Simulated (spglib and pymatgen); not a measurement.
Total pair distribution g(r) of the ideal crystal, all pairs weighted alike, broadened by a Gaussian of σ = 0.08 Å:

(r (Å), g(r)): (2.2, 0.00); (2.3, 0.01); (2.4, 0.18); (2.5, 1.03); (2.6, 2.29); (2.7, 1.65); (2.8, 0.85); (2.9, 1.49); (3.0, 1.49); (3.1, 1.72); (3.2, 3.05); (3.3, 2.49); (3.4, 1.20); (3.5, 1.34); (3.6, 1.31); (3.7, 0.79); (3.8, 0.54); (3.9, 0.53); (4.0, 0.68); (4.1, 0.97); (4.2, 1.09); (4.3, 0.69); (4.4, 0.48); (4.5, 0.47); (4.6, 0.38); (4.7, 0.10); (4.8, 0.03); (4.9, 0.32); (5.0, 1.19); (5.1, 1.35); (5.2, 1.13); (5.3, 1.30); (5.4, 1.69); (5.5, 1.55); (5.6, 1.34); (5.7, 1.46); (5.8, 1.27); (5.9, 1.13); (6.0, 1.44)

Q: Pick the candidate that matches the pair distribution.
A. La2Al3Ge4, Cmce (No. 64), a = 6.0775 Å, b = 15.2441 Å, c = 8.0711 Å, α = β = γ = 90.00°
B. La2Ge5Ir3, Ibam (No. 72), a = 10.2656 Å, b = 12.0630 Å, c = 6.1212 Å, α = β = γ = 90.00°
C. La(GePt)2, P2₁/c (No. 14), a = 9.8499 Å, b = 4.4584 Å, c = 8.8856 Å, α = γ = 90.00°, β = 90.93°
D. La2Ge5Ru3, Ibam (No. 72), a = 10.0651 Å, b = 12.6136 Å, c = 5.9514 Å, α = β = γ = 90.00°

A: A, La2Al3Ge4, Cmce (No. 64), a = 6.0775 Å, b = 15.2441 Å, c = 8.0711 Å, α = β = γ = 90.00°

Other candidates: La(GePt)2, DFT-relaxed, Materials Project mp-606511; La2Ge5Ir3, DFT-relaxed, Materials Project mp-621659; La2Ge5Ru3, DFT-relaxed, Materials Project mp-621852.

The structure is the DFT-relaxed one (GGA, GGA+U or r2SCAN) of Materials Project entry mp-669456. Analysis: spglib and pymatgen, 0.01 Å.
